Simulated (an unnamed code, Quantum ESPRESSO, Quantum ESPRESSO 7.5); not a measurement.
## O₂ in line between two Sn chains: ballistic transmission

Aim: the zero-bias transmission with pwcond for this junction: O₂ in line between two Sn chains.

Calculated with Quantum ESPRESSO 7.5; plane-wave DFT, PBE, GBRV ultrasoft pseudopotentials (cross-check by the unnamed code with PAW datasets).

**1. Set-up**

The cell holds 12 atoms: 10 Sn and 2 O. Its edges and angles: a = 7.500 Å, b = 7.500 Å, c = 29.754 Å, α = 90.0°, β = 90.0°, γ = 90.0°. Regions: left lead, 5 atoms (5 Sn); channel, 2 atoms (2 O); right lead, 5 atoms (5 Sn). Vacuum lies along a and b. The structure is stacked along c, and the current runs across the ab planes.

**2. Ground state**

One periodic cell holds a stretch of lead, the junction and more lead; the atoms stay as built.

The input, scf.in:

```
&control
  prefix = 'scf'
  outdir = './out'
  pseudo_dir = './pseudo'
  calculation = 'scf'
  tprnfor = .true.
/
&system
  ibrav = 0
  nat = 12
  ntyp = 2
  ecutwfc = 34
  ecutrho = 170
  occupations = 'smearing'
  smearing = 'mv'
  degauss = 0.01
/
&electrons
  conv_thr = 1e-07
  mixing_beta = 0.25
  electron_maxstep = 120
  mixing_mode = 'local-TF'
/
ATOMIC_SPECIES
  Sn  118.7100  sn_pbe_v1.4.uspp.F.UPF
  O   15.9990  o_pbe_v1.2.uspp.F.UPF
CELL_PARAMETERS angstrom
  7.50000000000000 0.00000000000000 0.00000000000000
  0.00000000000000 7.50000000000000 0.00000000000000
  0.00000000000000 0.00000000000000 29.75360000000000
ATOMIC_POSITIONS crystal
  Sn  0.500000000000 0.500000000000 0.000000000000
  Sn  0.500000000000 0.500000000000 0.092425790493
  Sn  0.500000000000 0.500000000000 0.184851580985
  Sn  0.500000000000 0.500000000000 0.277277371478
  Sn  0.500000000000 0.500000000000 0.369703161970
  O   0.500000000000 0.500000000000 0.431941008819
  O   0.500000000000 0.500000000000 0.475633200688
  Sn  0.500000000000 0.500000000000 0.537871047537
  Sn  0.500000000000 0.500000000000 0.630296838030
  Sn  0.500000000000 0.500000000000 0.722722628522
  Sn  0.500000000000 0.500000000000 0.815148419015
  Sn  0.500000000000 0.500000000000 0.907574209507
K_POINTS automatic
  1 1 3 0 0 0
```

The run is started by

```
OMP_NUM_THREADS=1 mpirun -n 2 pw.x -nk 1 -in scf.in > scf.out
```

Output:

```text
Program PWSCF v.7.5 starts
[citation notice left out]

     Parallel version (MPI & OpenMP), running on       2 processor cores
     Number of MPI processes:                 2
     Threads/MPI process:                     1

     MPI processes distributed on     1 nodes
[...]
Current dimensions of program PWSCF are:
     Max number of different atomic species (ntypx) = 10
     Max number of k-points (npk) =  40000
     Max angular momentum in pseudopotentials (lmaxx) =  4
     Message from routine setup:
     using ibrav=0 with symmetry is DISCOURAGED, use correct ibrav instead

     R & G space division:  proc/nbgrp/npool/nimage =       2
     Subspace diagonalization in iterative solution of the eigenvalue problem:
     a serial algorithm will be used

     Parallelization info
     --------------------
     sticks:   dense  smooth     PW     G-vecs:    dense   smooth      PW
     Min        1354    1088    276               211356   151204   19280
     Max        1355    1089    277               211377   151213   19289
     Sum        2709    2177    553               422733   302417   38569

     Using Slab Decomposition

     bravais-lattice index     =            0
     lattice parameter (alat)  =      14.1729  a.u.
     unit-cell volume          =   11294.2825 (a.u.)^3
     number of atoms/cell      =           12
     number of atomic types    =            2
     number of electrons       =       152.00
     number of Kohn-Sham states=           91
     kinetic-energy cutoff     =      34.0000  Ry
     charge density cutoff     =     170.0000  Ry
     scf convergence threshold =      1.0E-07
     mixing beta               =       0.2500
     number of iterations used =            8  local-TF  mixing
     Exchange-correlation= SLA  PW   PBE  PBE
                           (   1   4   3   4   0   0   0)

     celldm(1)=  14.172946  celldm(2)=   0.000000  celldm(3)=   0.000000
     celldm(4)=   0.000000  celldm(5)=   0.000000  celldm(6)=   0.000000

     crystal axes: (cart. coord. in units of alat)
               a(1) = (   1.000000   0.000000   0.000000 )
               a(2) = (   0.000000   1.000000   0.000000 )
               a(3) = (   0.000000   0.000000   3.967147 )

     reciprocal axes: (cart. coord. in units 2 pi/alat)
               b(1) = (  1.000000  0.000000  0.000000 )
               b(2) = (  0.000000  1.000000  0.000000 )
               b(3) = (  0.000000  0.000000  0.252070 )

     PseudoPot. # 1 for Sn read from file:
     ./pseudo/sn_pbe_v1.4.uspp.F.UPF
     Pseudo is Ultrasoft + core correction, Zval = 14.0
     Generated by new atomic code, or converted to UPF format
     Using radial grid of  891 points,  6 beta functions with:
                l(1) =   0
                l(2) =   0
                l(3) =   1
                l(4) =   1
                l(5) =   2
                l(6) =   2
     Q(r) pseudized with  8 coefficients,  rinner =    1.350   1.350   1.350
                                                       1.350   1.350

     PseudoPot. # 2 for O  read from file:
     ./pseudo/o_pbe_v1.2.uspp.F.UPF
     Pseudo is Ultrasoft + core correction, Zval =  6.0
     Generated by new atomic code, or converted to UPF format
     Using radial grid of  737 points,  5 beta functions with:
                l(1) =   0
                l(2) =   0
                l(3) =   1
                l(4) =   1
                l(5) =   2
     Q(r) pseudized with  8 coefficients,  rinner =    0.900   0.900   0.900
                                                       0.900   0.900

     atomic species   valence    mass     pseudopotential
     Sn               14.00   118.71000     Sn( 1.00)
     O                 6.00    15.99900     O ( 1.00)

      8 Sym. Ops. (no inversion) found

   Cartesian axes

     site n.     atom                  positions (alat units)
         1        Sn     tau(   1) = (   0.5000000   0.5000000   0.0000000  )
         2        Sn     tau(   2) = (   0.5000000   0.5000000   0.3666667  )
         3        Sn     tau(   3) = (   0.5000000   0.5000000   0.7333333  )
         4        Sn     tau(   4) = (   0.5000000   0.5000000   1.1000000  )
         5        Sn     tau(   5) = (   0.5000000   0.5000000   1.4666667  )
         6        O      tau(   6) = (   0.5000000   0.5000000   1.7135733  )
         7        O      tau(   7) = (   0.5000000   0.5000000   1.8869067  )
         8        Sn     tau(   8) = (   0.5000000   0.5000000   2.1338133  )
         9        Sn     tau(   9) = (   0.5000000   0.5000000   2.5004800  )
        10        Sn     tau(  10) = (   0.5000000   0.5000000   2.8671467  )
        11        Sn     tau(  11) = (   0.5000000   0.5000000   3.2338133  )
        12        Sn     tau(  12) = (   0.5000000   0.5000000   3.6004800  )

     number of k points=     2  Marzari-Vanderbilt smearing, width (Ry)=  0.0100
                       cart. coord. in units 2pi/alat
        k(    1) = (   0.0000000   0.0000000   0.0000000), wk =   0.6666667
        k(    2) = (   0.0000000   0.0000000   0.0840234), wk =   1.3333333

     Dense  grid:   422733 G-vectors     FFT dimensions: (  60,  60, 240)

     Smooth grid:   302417 G-vectors     FFT dimensions: (  54,  54, 216)

     Estimated max dynamical RAM per process >     955.62 MB

     Estimated total dynamical RAM >       1.87 GB

     Initial potential from superposition of free atoms

     starting charge     141.9995, renormalised to     152.0000

     negative rho (up, down):  7.544E-04 0.000E+00
     Starting wfcs are   98 randomized atomic wfcs

     total cpu time spent up to now is        4.2 secs

     per-process dynamical memory:   224.8 Mb

     Self-consistent Calculation

     iteration #  1     ecut=    34.00 Ry     beta= 0.25
     Davidson diagonalization with overlap
     c_bands:  2 eigenvalues not converged
     ethr =  1.00E-02,  avg # of iterations = 16.5

     negative rho (up, down):  6.181E-02 0.000E+00

     total cpu time spent up to now is       19.8 secs

     total energy              =   -1660.50710367 Ry
     estimated scf accuracy    <     152.94029990 Ry

     iteration #  2     ecut=    34.00 Ry     beta= 0.25
[...]
Minimization algorithm failed to find Fermi energy: reverting to bisection
     Possible cause: smearing is larger than the electronic band-gap.

     negative rho (up, down):  2.081E-01 0.000E+00

[...]
total energy              =   -1655.16942905 Ry
     estimated scf accuracy    <      74.33932613 Ry

     iteration #  3     ecut=    34.00 Ry     beta= 0.25
[...]
negative rho (up, down):  2.254E-01 0.000E+00

[...]
total energy              =   -1655.56693431 Ry
     estimated scf accuracy    <       0.14374923 Ry

     iteration #  8     ecut=    34.00 Ry     beta= 0.25
[...]
negative rho (up, down):  1.769E-01 0.000E+00

[...]
total energy              =   -1655.56128019 Ry
     estimated scf accuracy    <       0.18439173 Ry

     iteration #  9     ecut=    34.00 Ry     beta= 0.25
[...]
negative rho (up, down):  1.275E-01 0.000E+00

[...]
total energy              =   -1655.56282797 Ry
     estimated scf accuracy    <       0.02956473 Ry

     iteration # 10     ecut=    34.00 Ry     beta= 0.25
[...]
negative rho (up, down):  3.456E-02 0.000E+00

[...]
total energy              =   -1655.55905952 Ry
     estimated scf accuracy    <       0.02192067 Ry

     iteration # 11     ecut=    34.00 Ry     beta= 0.25
[...]
negative rho (up, down):  2.785E-02 0.000E+00

[...]
total energy              =   -1655.56011838 Ry
     estimated scf accuracy    <       0.01522135 Ry

     iteration # 12     ecut=    34.00 Ry     beta= 0.25
[...]
negative rho (up, down):  1.954E-03 0.000E+00

[...]
total energy              =   -1655.56189325 Ry
     estimated scf accuracy    <       0.00369063 Ry

     iteration # 13     ecut=    34.00 Ry     beta= 0.25
[...]
negative rho (up, down):  4.086E-05 0.000E+00

[...]
total energy              =   -1655.56178545 Ry
     estimated scf accuracy    <       0.00215722 Ry

     iteration # 14     ecut=    34.00 Ry     beta= 0.25
[...]
negative rho (up, down):  6.804E-07 0.000E+00

[...]
total energy              =   -1655.56174239 Ry
     estimated scf accuracy    <       0.00078365 Ry

     iteration # 15     ecut=    34.00 Ry     beta= 0.25
[...]
negative rho (up, down):  3.072E-04 0.000E+00

[...]
total energy              =   -1655.56180948 Ry
     estimated scf accuracy    <       0.00027804 Ry

     iteration # 16     ecut=    34.00 Ry     beta= 0.25
[...]
negative rho (up, down):  2.375E-04 0.000E+00

[...]
total energy              =   -1655.56184196 Ry
     estimated scf accuracy    <       0.00002560 Ry

     iteration # 17     ecut=    34.00 Ry     beta= 0.25
[...]
negative rho (up, down):  1.903E-05 0.000E+00

[...]
total energy              =   -1655.56184127 Ry
     estimated scf accuracy    <       0.00001046 Ry

     iteration # 18     ecut=    34.00 Ry     beta= 0.25
[...]
negative rho (up, down):  2.185E-05 0.000E+00

[...]
total energy              =   -1655.56184180 Ry
     estimated scf accuracy    <       0.00000259 Ry

     iteration # 19     ecut=    34.00 Ry     beta= 0.25
[...]
negative rho (up, down):  2.281E-05 0.000E+00

[...]
total energy              =   -1655.56184212 Ry
     estimated scf accuracy    <       0.00000107 Ry

     iteration # 20     ecut=    34.00 Ry     beta= 0.25
[...]
negative rho (up, down):  1.911E-05 0.000E+00

[...]
total energy              =   -1655.56184246 Ry
     estimated scf accuracy    <       0.00000030 Ry

     iteration # 21     ecut=    34.00 Ry     beta= 0.25
[...]
negative rho (up, down):  1.623E-05 0.000E+00

[...]
total energy              =   -1655.56184271 Ry
     estimated scf accuracy    <       0.00000012 Ry

     iteration # 22     ecut=    34.00 Ry     beta= 0.25
[...]
negative rho (up, down):  1.951E-05 0.000E+00

[...]
End of self-consistent calculation

          k = 0.0000 0.0000 0.0000 ( 37753 PWs)   bands (ev):

   -27.2462 -24.3052 -23.7322 -23.5705 -23.5705 -23.5681 -23.5681 -23.5447
   -23.5442 -23.5441 -23.5436 -23.3752 -23.2768 -23.1530 -23.0732 -23.0732
   -23.0290 -23.0290 -23.0150 -22.9788 -22.9788 -22.9645 -22.9639 -22.9635
   -22.9632 -22.9483 -22.9479 -22.9467 -22.9464 -22.9300 -22.9294 -22.9175
   -22.9175 -22.9146 -22.9145 -22.8588 -22.8542 -22.8542 -22.8094 -22.8094
   -22.7479 -22.7479 -22.7463 -22.7463 -22.7450 -22.7437 -22.7435 -22.7433
   -22.7430 -22.6349 -22.5995 -18.3593 -12.8239  -9.9502  -9.8074  -9.5074
    -9.2595  -8.8176  -8.8176  -8.7001  -8.2650  -7.3719  -6.7719  -5.5443
    -5.0662  -4.1670  -4.1670  -3.2638  -2.4503  -2.4503  -2.3709  -2.2536
    -2.2536  -2.0857  -2.0857  -1.6129  -1.6129  -1.3809  -1.3809  -0.6706
    -0.6706  -0.6573  -0.3006  -0.3006   0.2168   0.4862   0.4862   0.8742
     0.8742   1.0547   1.4048

          k = 0.0000 0.0000 0.0840 ( 37816 PWs)   bands (ev):

   -27.2462 -24.3053 -23.7321 -23.5706 -23.5706 -23.5681 -23.5681 -23.5450
   -23.5444 -23.5443 -23.5438 -23.3764 -23.2735 -23.1589 -23.0725 -23.0725
   -23.0285 -23.0285 -23.0085 -22.9790 -22.9790 -22.9646 -22.9644 -22.9638
   -22.9636 -22.9486 -22.9481 -22.9467 -22.9466 -22.9302 -22.9297 -22.9176
   -22.9176 -22.9147 -22.9146 -22.8660 -22.8544 -22.8544 -22.8100 -22.8100
   -22.7485 -22.7485 -22.7466 -22.7466 -22.7438 -22.7438 -22.7434 -22.7434
   -22.7395 -22.6386 -22.5966 -18.3594 -12.8239  -9.9552  -9.7875  -9.5571
    -9.1810  -8.8178  -8.8178  -8.8028  -8.1441  -7.5218  -6.5894  -5.7969
    -4.8312  -4.1671  -4.1671  -3.4766  -2.4394  -2.4394  -2.2992  -2.2992
    -2.0881  -2.0006  -2.0006  -1.7424  -1.7424  -1.2360  -1.2360  -0.9970
    -0.8178  -0.8178  -0.1529  -0.1529   0.3504   0.3504   0.5046   0.9820
     0.9821   1.1795   1.3453

     the Fermi energy is    -1.6923 ev

!    total energy              =   -1655.56184276 Ry
     estimated scf accuracy    <       0.00000003 Ry
     smearing contrib. (-TS)   =      -0.00286027 Ry
     internal energy E=F+TS    =   -1655.55898249 Ry

     The total energy is F=E-TS. E is the sum of the following terms:
     one-electron contribution =   -1921.61735399 Ry
     hartree contribution      =    1003.03977543 Ry
     xc contribution           =    -443.40345515 Ry
     ewald contribution        =    -293.57794878 Ry

     convergence has been achieved in  22 iterations

     negative rho (up, down):  1.951E-05 0.000E+00

     Forces acting on atoms (cartesian axes, Ry/au):

     atom    1 type  1   force =     0.00000000    0.00000000    0.01103436
     atom    2 type  1   force =     0.00000000    0.00000000    0.00592870
     atom    3 type  1   force =     0.00000000    0.00000000    0.00288826
     atom    4 type  1   force =     0.00000000    0.00000000   -0.04177493
     atom    5 type  1   force =     0.00000000    0.00000000   -0.13611726
     atom    6 type  2   force =     0.00000000    0.00000000   -0.02201147
     atom    7 type  2   force =     0.00000000    0.00000000    0.02201545
     atom    8 type  1   force =     0.00000000    0.00000000    0.13608773
     atom    9 type  1   force =     0.00000000    0.00000000    0.04175889
     atom   10 type  1   force =     0.00000000    0.00000000   -0.00286842
     atom   11 type  1   force =     0.00000000    0.00000000   -0.00592930
     atom   12 type  1   force =     0.00000000    0.00000000   -0.01101202

     Total force =     0.204538     Total SCF correction =     0.000570

[...]
=------------------------------------------------------------------------------=
   JOB DONE.
=------------------------------------------------------------------------------=
```

It took 4.2 min on 2 MPI ranks of Arm Neoverse V2, shared host; peak memory 1.8 GiB.

This step gave:

| Quantity | Value |
| --- | --- |
| free energy | -22525.0664 eV |
| Fermi energy | -1.692 eV |

The program's own clock; routines nest. Time by routine:

```csv
routine,wall time (s),calls
PWSCF,249.9,1
electrons,242.9,1
c_bands,156.3,22
cegterg,153.5,44
h_psi,96.25,294
fftw,78.15,23164
vloc_psi,69.42,294
sum_band,42.01,22
mix_rho,21.57,22
newd,20.61,23
calbec,19.17,346
ffts,13.12,2628
h_psi:calbec,13,294
add_vuspsi,12.96,294
```

The run needed 22 iterations to bring the estimated error under 1e-07 Ry; the largest force on any atom, held or free, is 3.50 eV/Å.

(Continued in part 2 of 4.)

[Logs are printed without paths, hosts, clocks, repeated set-up lines and the standing remarks that a program may print on its own settings, such as how far it seeks lower states.]

[Hosts, paths, dates, database ids (printed as entryN), source tags and the programs' standing remarks are cut or masked in the printed files.]

[Maps of the electrostatic potential energy from the unnamed code leave out the sawtooth potential of an applied field or a dipole correction, so their vacuum need not be flat; planar profiles and work functions include it.]
